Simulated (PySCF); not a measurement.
Gas-phase reaction: 4 AlF₂OH + 2 FO = Al₂O₂ + Al₂F₆ + 4 HOF

Computed with PySCF and rigid-rotor harmonic-oscillator thermochemistry at 1 bar. S°(298 K) at PBE0/def2-TZVP differs from the NASA 1993 table for Al₂O₂ (-11 J/mol/K), Al₂F₆ (+7 J/mol/K); whether the harmonic model or the table's entry is off was not settled. † marks an energy on the PBE0/def2-TZVP geometry and frequencies; other levels use their own. MP2 freezes the core. 6-31G* has spherical d functions here. Open shells (unrestricted): FO (multiplicity 2, electronic degeneracy 4); the rest are closed-shell singlets. Spin-orbit splitting is ignored; it lowers the true energy and changes the entropy of FO. B3LYP is the form with VWN-RPA correlation. AlF₂OH: computed as isolated molecules; such fragments, hydroxides, amides, oligomers or adducts are transient or little studied in the gas. MP2 isn't extrapolated to the basis-set limit; its ΔH°(298 K) is 938.7 kJ in def2-SVP and 989.8 kJ in def2-TZVPP. The harmonic model lacks anharmonicity and excited electronic states, which grow with temperature; levels with a mode under 35 cm⁻¹ are left out. Strong static correlation: Al₂O₂. Soft modes under 120 cm⁻¹ make the harmonic entropy rough for Al₂F₆.

ΔH° and ΔS° at 298 K: B3LYP/def2-TZVP† 1008 kJ, -62 J/K; BLYP/def2-TZVP† 942 kJ, -62 J/K; HF/6-31G* 1276 kJ, -64 J/K; HF/def2-TZVP† 1380 kJ, -62 J/K; MP2/def2-SVP† 939 kJ, -62 J/K; PBE/def2-TZVP† 905 kJ, -62 J/K.

**Question.** With the heat capacities included, give log10 K (1 bar) at 500, 1000, 1200, 1800, 2000 K from B3LYP/def2-TZVP†, BLYP/def2-TZVP†, HF/6-31G*, HF/def2-TZVP†, MP2/def2-SVP†, PBE/def2-TZVP†.

**Answer.** 
| T (K) | B3LYP/def2-TZVP† | BLYP/def2-TZVP† | HF/6-31G* | HF/def2-TZVP† | MP2/def2-SVP† | PBE/def2-TZVP† |
|---|---|---|---|---|---|---|
| 500 | -108.7 | -101.8 | -136.8 | -147.5 | -101.4 | -97.9 |
| 1000 | -56.4 | -52.9 | -70.5 | -75.8 | -52.7 | -51.0 |
| 1200 | -47.7 | -44.8 | -59.6 | -63.9 | -44.7 | -43.2 |
| 1800 | -33.3 | -31.4 | -41.3 | -44.1 | -31.3 | -30.3 |
| 2000 | -30.5 | -28.7 | -37.7 | -40.2 | -28.6 | -27.8 |
